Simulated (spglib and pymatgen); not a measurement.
```
Tm4InRh
1.0
    0.00000     6.69893     6.69893
    6.69893     0.00000     6.69893
    6.69893     6.69893     0.00000
Tm In Rh
16 4 4
Direct
  0.43875   0.06125   0.43875
  0.06125   0.43875   0.06125
  0.43875   0.06125   0.06125
  0.06125   0.43875   0.43875
  0.06125   0.06125   0.43875
  0.43875   0.43875   0.06125
  0.84928   0.84928   0.45216
  0.84928   0.84928   0.84928
  0.45216   0.84928   0.84928
  0.84928   0.45216   0.84928
  0.68918   0.68918   0.31082
  0.31082   0.68918   0.68918
  0.31082   0.31082   0.68918
  0.68918   0.31082   0.31082
  0.31082   0.68918   0.31082
  0.68918   0.31082   0.68918
  0.08333   0.75001   0.08333
  0.08333   0.08333   0.75001
  0.08333   0.08333   0.08333
  0.75001   0.08333   0.08333
  0.64229   0.64229   0.64229
  0.07313   0.64229   0.64229
  0.64229   0.07313   0.64229
  0.64229   0.64229   0.07313
```

Q: Give the reciprocal lattice vectors (with 2π) and the volume of the Brillouin zone.

A: rows in 1/Å:
```
-0.4690   0.4690   0.4690
 0.4690  -0.4690   0.4690
 0.4690   0.4690  -0.4690
```

Zone volume 0.4126 Å⁻³.

Q: Reduce the Γ-centred 5×5×5 Monkhorst–Pack mesh by symmetry and time reversal: how many points are left?

A: 10 of 125.

The structure is the DFT-relaxed one (GGA, GGA+U or r2SCAN) of Materials Project entry mp-582278. Worked out with spglib and pymatgen to 0.01 Å.
